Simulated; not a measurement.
Job for the program: U-wB97X-V/def2-TZVPP on H2I2Si (SMILES I[SiH2]I), a point of a bond scan (R = 4.713 Å). Elements past Kr take the def2 small-core potentials; no spin–orbit coupling.

Input for the program:
```yaml
crystal:
  periodic: [false, false, false]
  atoms:
    - {symbol: Si, position_ang: [-0.01220099, -1.17808406, 0.03943979]}
    - {symbol: I, position_ang: [2.02978943, 0.17319391, 0.01774177]}
    - {symbol: I, position_ang: [-2.02578381, 0.21357461, -0.03068998]}
    - {symbol: H, position_ang: [-0.08481152, -3.68604073, 4.02864907]}
    - {symbol: H, position_ang: [-0.00659228, -2.04373402, -1.15197011]}
basis:
  gaussian:
    orbitals: def2-TZVPP
hamiltonian:
  xc: {name: wB97X-V}
magnetization: {spin_polarized: true, initial_magnetization: 0}
```

It printed:

```
WARN dft: RAYON_NUM_THREADS=4 ignored (pool sized by the plan → 4); use --threads N
Functional definition: wB97X-V
integrals: 0.13 GiB planned
1187 factors; their error is unknown
integrals: 0.16 GiB planned
236 factors; integrals over basis functions are off by at most 6.6e-5 eV
mean field: 1.64 GiB planned
mean field evaluation 1: about -24100.6954 eV, gradient 1.7e1 eV
mean field evaluation 2: about -24093.6631 eV, gradient 3.2e1 eV
mean field evaluation 4: about -24104.5369 eV, gradient 8.6e0 eV
mean field evaluation 8: about -24105.5248 eV, gradient 3.6e0 eV
mean field evaluation 16: about -24106.0479 eV, gradient 7.6e-3 eV
mean field evaluation 32: about -24107.9899 eV, gradient 8.7e0 eV
mean field -24108.73803312 eV, -885.9797812275 hartree, gradient 1.9e-5 eV, S^2 1.003651; 2 other end points of the search recorded, 0 dependent functions left out
reference -24108.73803313 eV, -885.9797812281 hartree; 33, 33 occupied and 137, 137 virtual orbitals, 1187 factors
Total energy: -24108.73803313 eV, -885.9797812281 hartree
```

The calculation finished and met its thresholds. Its determinant has ⟨S²⟩ = 1.00, a mixture of spin states.

Cost: roughly 50 core-seconds.
